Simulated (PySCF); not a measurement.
Gas-phase reaction: 3 ethylsilane + C3H8 = 3 (CH3)3SiH + 2 H

Computed with PySCF (xtb for GFN2) and rigid-rotor harmonic-oscillator thermochemistry at 1 bar. † marks an energy on the PBE0/def2-TZVP geometry and frequencies; other levels use their own. MP2 and CCSD(T) freeze the core. 6-31G* has spherical d functions here. Open shells (unrestricted): H (multiplicity 2); the rest are closed-shell singlets. GFN2 has no spin-polarisation term. B3LYP is the form with VWN-RPA correlation. MP2 isn't extrapolated to the basis-set limit; its ΔH°(298 K) is 217.4 kJ in def2-SVP and 165.7 kJ in def2-TZVPP. CCSD(T) isn't extrapolated to the basis-set limit. The harmonic model lacks anharmonicity and excited electronic states, which grow with temperature; levels with a mode under 35 cm⁻¹ are left out. Internal rotation in ethylsilane, C3H8, (CH3)3SiH is treated as a harmonic vibration of one conformer, which makes the entropy rough.

| level | ΔE electronic, kJ | ΔH°(298 K), kJ | ΔS°(298 K), J/K | ΔG°(1600 K), kJ |
|---|---|---|---|---|
| B3LYP/6-31G* | 293 | 264 | 64 | 97 |
| B3LYP/def2-TZVP† | 255 | 225 | 61 | 60 |
| BLYP/def2-TZVP† | 253 | 223 | 61 | 58 |
| CCSD(T)/def2-SVP† | 292 | 262 | 61 | 97 |
| GFN2-xTB | 689 | 670 | 87 | 475 |
| MP2/def2-TZVPP† | 196 | 166 | 61 | 0 |
| PBE/def2-SVP | 255 | 228 | 64 | 58 |
| PBE0/def2-SVP† | 252 | 222 | 61 | 57 |
| ωB97M-V/def2-TZVP† | 219 | 189 | 61 | 24 |
ΔH° is lowest at MP2/def2-TZVPP† and highest at GFN2-xTB. No reference value is set beside these.
